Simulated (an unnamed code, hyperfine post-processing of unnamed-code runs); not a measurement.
# Fermi-contact shifts in LiMnF3, part 2 of 2

How far does Mn shift the 7Li and 19F resonances of LiMnF3 at 330 K?

DFT, PBEsol+U, plane-wave PAW, default files, collinear spin, scalar-relativistic.

So far. Step 2 (All moments parallel): Spin density in the bc plane of the conventional cell at fractional x = 0.000, with atoms of Mn and F and Li within 0.2 Å of it.

## (3) Spin flips

Above the ordering point the moments are not free: their couplings set the Weiss constant, which scales every shift. Reversing one ion measures these couplings, and shows at once how much of each shift that ion sends.

input.yaml reads:

```yaml
crystal:
  lattice:
    - [2.731004, -5.396975, 0.0]
    - [2.731004, 5.396975, 0.0]
    - [0.0, 0.0, 5.477723]
  atoms:
    - { symbol: Mn, position: [0.0853144269, 0.9146855731, 0.4888155424], spin: -4.0 }
    - { symbol: Mn, position: [0.9146855731, 0.0853144269, 0.9888155424], spin: 4.0 }
    - { symbol: F, position: [0.248825195, 0.2481753139, 0.2379026427] }
    - { symbol: F, position: [0.2646640175, 0.7353359825, 0.4815061456] }
    - { symbol: F, position: [0.2481753139, 0.248825195, 0.7379026427] }
    - { symbol: F, position: [0.7518246861, 0.751174805, 0.2379026427] }
    - { symbol: F, position: [0.7353359825, 0.2646640175, 0.9815061456] }
    - { symbol: F, position: [0.751174805, 0.7518246861, 0.7379026427] }
    - { symbol: Li, position: [0.4309690089, 0.5690309911, 0.4883740266] }
    - { symbol: Li, position: [0.5690309911, 0.4309690089, 0.9883740266] }
magnetization:
  spin_polarized: true
kpoints:
  mp_grid: { grid: [4, 4, 4] }
scf:
  lower_state_search: "off"
  occupations: { method: fermi_dirac, width: 0.02 }
hamiltonian:
  xc: pbesol
  hubbard: [{ species: Mn, l: d, u_eff: 3.9 }]
output:
  efg:
    contact_densities: true
    quadrupole_moments_barn: { Mn: 0.33, Li: -0.0401 }
  forces: false
```

Launch:

```sh
> dft run input.yaml --threads 4 --pin off --max-ram 8192MiB --backend cpu --events-out ev --progress --plain --runs-dir out
```

The program printed:

```text
[a pick of lines, long numbers rounded; other set-up, energy and force rows are left out]
[...]
atom   1  Mn V_zz =    -4.291822   η = 0.0367   by run symmetry: allowed   C_q = -34.2460 MHz
[...]
atom   2  Mn V_zz =    -4.291861   η = 0.0367   by run symmetry: allowed   C_q = -34.2463 MHz
[...]
atom   3  F  V_zz =    -3.795985   η = 0.5033   by run symmetry: allowed
[...]
atom   4  F  V_zz =    +6.976726   η = 0.0022   by run symmetry: allowed
[...]
atom   5  F  V_zz =    -3.795981   η = 0.5033   by run symmetry: allowed
[...]
atom   6  F  V_zz =    -3.795985   η = 0.5033   by run symmetry: allowed
[...]
atom   7  F  V_zz =    +6.976727   η = 0.0022   by run symmetry: allowed
[...]
atom   8  F  V_zz =    -3.795981   η = 0.5033   by run symmetry: allowed
[...]
atom   9  Li V_zz =    -0.081226   η = 0.2440   by run symmetry: allowed   C_q = +0.0788 MHz
[...]
atom  10  Li V_zz =    -0.081225   η = 0.2440   by run symmetry: allowed   C_q = +0.0788 MHz
[...]
Occupation matrices written to <dir>
```

Wall time 30 s (4 threads of Arm Neoverse N1, shared host); peak memory 0.72 GiB; 1.9 min of CPU time.

The parallel state has -12952.6523 eV at zero smearing. Each flip reverses one ion with all its periodic images. It gives an energy and, by half the change of the contact field, the share of that set of ions in each shift at 330 K (ppm; atoms of one site can get unlike shares):

```csv
atom reversed,energy (eV),change (meV),Li,F(1),F(2)
Mn1,-12952.6506,1.7,182 / 218,11600 / 11700,19 / 6860
```

In mean-field theory Θ = ΔE (S + 1) / (6 S k_B): Θ = 5 K. Couplings between an ion and its own images are missing, but in this cell they lie beyond the nearest magnetic neighbours. Θ = 0 is used for the shifts.

## (4) Other levels of theory

Spin transfer to the ligands hangs on how far the functional delocalises the open shell, so other levels show how much the fields depend on it.

Contact fields (T) with all moments parallel; times on 4 threads of Arm Neoverse N1, shared host. Each level takes the cutoff that its files ask for.

```csv
level,moment (μB),time,Li,F(1),F(2)
PBEsol +U Mn 3.9 eV,10.00,26 s,0.0842,4.92,1.45
PBEsol +U Mn 3 eV,10.00,26 s,0.0913,5.11,1.52
r2SCAN,10.00,56 s,0.0928,6.62,2.84
```

## (5) Scaling to the paramagnet

The shift is δ = B · g μB (S + 1) / (3 k_B (T − Θ)) with g = 2; at 330 K and Θ = 0 K one tesla gives 4749 ppm. The anisotropy is a sum over point dipoles on the Mn ions, scaled alike; on atoms bound to Mn, spin in their own p shell adds an anisotropy that this leaves out.

```csv
site,nucleus,δ_iso (ppm),reduced anisotropy (ppm),asymmetry
Li,7Li,400,1550,0.18
F(1),19F,23400,-4360,0.51
F(2),19F,6880,5990,0.02
```

The reduced anisotropy is δ_zz − δ_iso, with zz the principal value farthest from δ_iso. The Weiss constant adds its own doubt: exchange couplings from semilocal functionals with a U can miss even their sign, and a Θ lower by 100 K would lower every shift by 23 %.

7Li MAS at 4.7 T (77.8 MHz), 62.5 kHz, 330 K; contact and dipolar shift alone, no orbital or quadrupolar part; lines under 1.5 % of the strongest are left out. Lines of the NMR spectrum (strongest = 100):

```csv
position (ppm),label,intensity
-1207.1,Li -2,3.2
-403.5,Li -1,38
400.1,Li centre,100
1203.7,Li +1,22
2007.2,Li +2,10
```

## (6) A run that failed

One trial run was spoilt on purpose (an unknown element).

input.yaml: that of step 3 with these lines changed.

```diff
@@ -6,4 +6,4 @@
   atoms:
-    - { symbol: Mn, position: [0.0853144269, 0.9146855731, 0.4888155424], spin: -4.0 }
-    - { symbol: Mn, position: [0.9146855731, 0.0853144269, 0.9888155424], spin: 4.0 }
+    - { symbol: Xx, position: [0.0853144269, 0.9146855731, 0.4888155424], spin: 5.0 }
+    - { symbol: Mn, position: [0.9146855731, 0.0853144269, 0.9888155424], spin: 5.0 }
     - { symbol: F, position: [0.248825195, 0.2481753139, 0.2379026427] }
@@ -23,2 +23,3 @@
   occupations: { method: fermi_dirac, width: 0.02 }
+  max_iter: 75
 hamiltonian:
@@ -30,2 +31,2 @@
     quadrupole_moments_barn: { Mn: 0.33, Li: -0.0401 }
-  forces: false
+  forces: true
```

The program printed:

```text
Error: YAML parse error: error: line 7 column 17: `Xx` is not an element symbol (H … Og, case-exact)
 --> <input>:7:17
  |
5 |     - [0.0, 0.0, 5.477723]
6 |   atoms:
7 |     - { symbol: Xx, position: [0.0853144269, 0.9146855731, 0.4888155424], spin: 5…
  |                 ^ `Xx` is not an element symbol (H … Og, case-exact)
8 |     - { symbol: Mn, position: [0.9146855731, 0.0853144269, 0.9888155424], spin: 5…
9 |     - { symbol: F, position: [0.248825195, 0.2481753139, 0.2379026427] }
  |
```

Elapsed: 0.03 s, on 4 threads; peak memory 0.02 GiB.

The program refused it. It gives no fields.

## (7) What came out

```
spin of Mn                                   : 2.50
Weiss constant, mean field (rough, not used) : 5 K
7Li contact shift at 330 K, Θ = 0 K          : 400 ppm
19F contact shift at 330 K, Θ = 0 K          : 23400, 6880 ppm
```

**Reading.** At 330 K the Mn moments shift 7Li on Li by 400 ppm, 19F on F(1) by 23400 ppm and 19F on F(2) by 6880 ppm, scaled with a pure Curie law. No measured Weiss constant is at hand, and the one from single flips is too rough to scale with, so the shifts are given for a pure Curie law; each 30 K of Θ would move them by about 9 %. Over the levels shown that keep the moment, the field at Li runs from 0.0842 T (PBEsol +U Mn 3.9 eV) to 0.0928 T (r2SCAN). 1 further run of this session (trial settings, or flips that did not finish) is not shown. All this holds only well above the ordering temperature and the strongest exchange, neither of which is computed. The orbital (chemical) shift and the pseudocontact shift from g anisotropy are not included. For anions bound to the magnetic ion the point-dipole anisotropy lacks the spin in their own p orbitals, and their lines are broad and relax fast. On F(2) total and valence fields differ by over a quarter of the total (by up to 0.49 times the total); that core part hangs on the functional and on the program's treatment of the cores, and where it exceeds the total neither size nor sign of the shift is settled. The dipole sum is for a spherical crystallite; bulk susceptibility, which broadens real lines, and quadrupolar couplings are left out.

[Logs are printed without paths, hosts, clocks, repeated set-up lines and the standing remarks that a program may print on its own settings, such as how far it seeks lower states.]

[Hosts, paths, dates, database ids (printed as entryN), source tags and the programs' standing remarks are cut or masked in the printed files.]
